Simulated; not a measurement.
DFT, PBE, plane waves, the program's default PAW files: P, supercell, atoms displaced (from the phase in space group 10, mp-53) (P36), 36 atoms. Basis and mesh were picked for this test and aren't claimed converged.

- cell = 7.27, 7.32, 9.70 Å; 90, 90.2, 90°
- distance to the nearest atom = 2.32 to 2.41 Å
- task = single point
- k mesh = 4×4×2
- hamiltonian.xc = pbe
- kind of files = paw
- scf.occupations.method = fermi_dirac
- scf.occupations.width = 0.05 eV
- output.forces = true
- binding of workers (--pin) = off
- k-point pools (--kpoint-pools) = 1
- memory maximum (--max-ram) = 8GiB
- accuracy = medium (default)
- basis.precision = auto (default)
- basis.xc_grid = 2 (default)
- scf.mixing.algorithm = auto (default)
- scf.mixing.preconditioner = auto (default)
- scf.convergence.dr2_threshold = 5.16438e-07 (default)
- scf.lower_state_search = light (default)
- k-points after symmetry = 20
- bands at the start = 126
- electrons = 180
- plane waves at Γ = 10083
- cutoff (eV) = 420
- FFT grid = 50×50×72
- symmetry operations = 1

One run each.

All on 4 threads. Base settings, kept where nothing else is said: scf.eigensolver.kind = auto (default), scf.eigensolver.mixed_precision = false (default), scf.eigensolver.cushion = auto (default), scf.eigensolver.full_accuracy = false (default), scf.algorithm = auto (default) (scf.eigensolver.max_subspace_factor, scf.eigensolver.real_solve not set). The settings tried:
- scf.algorithm = direct_min
- scf.eigensolver.mixed_precision = true
- scf.eigensolver.kind = davidson, scf.eigensolver.cushion = true
- scf.eigensolver.kind = davidson, scf.eigensolver.max_subspace_factor = 2
- scf.eigensolver.full_accuracy = true
- scf.algorithm = density_mixing
- the base settings
- scf.eigensolver.real_solve = false
- scf.eigensolver.kind = davidson
- scf.eigensolver.kind = davidson, scf.eigensolver.mixed_precision = true
- scf.eigensolver.kind = davidson, scf.eigensolver.max_subspace_factor = 6

Problem. Which settings need the fewest applications of H to a band, which the most, and do any fail to converge?

Solution. Fewest applications of H to a band, with those close behind: scf.eigensolver.real_solve = false (36024); the base settings (36102); scf.algorithm = density_mixing (36102). Most among those that reach the base run's result: scf.algorithm = direct_min (158359). All converged.

| setting | applications of H to a band | SCF iterations (all cycles of the run, searches included) | end |
|---|---|---|---|
| scf.eigensolver.real_solve = false | 36024 | 6 | converged |
| the base settings | 36102 | 6 | converged |
| scf.algorithm = density_mixing | 36102 | 6 | converged |
| scf.eigensolver.kind = davidson, scf.eigensolver.mixed_precision = true | 50446 | 6 | converged |
| scf.eigensolver.mixed_precision = true | 50446 | 6 | converged |
| scf.eigensolver.kind = davidson, scf.eigensolver.max_subspace_factor = 6 | 50457 | 6 | converged |
| scf.eigensolver.kind = davidson | 51365 | 6 | converged |
| scf.eigensolver.kind = davidson, scf.eigensolver.cushion = true | 53592 | 6 | converged |
| scf.eigensolver.kind = davidson, scf.eigensolver.max_subspace_factor = 2 | 54991 | 6 | converged |
| scf.eigensolver.full_accuracy = true | 86051 | 6 | converged |
| scf.algorithm = direct_min | 158359 | 7 | converged |

An iteration's cost differs between solvers, so these counts don't give the time.

Keys are those of the program.
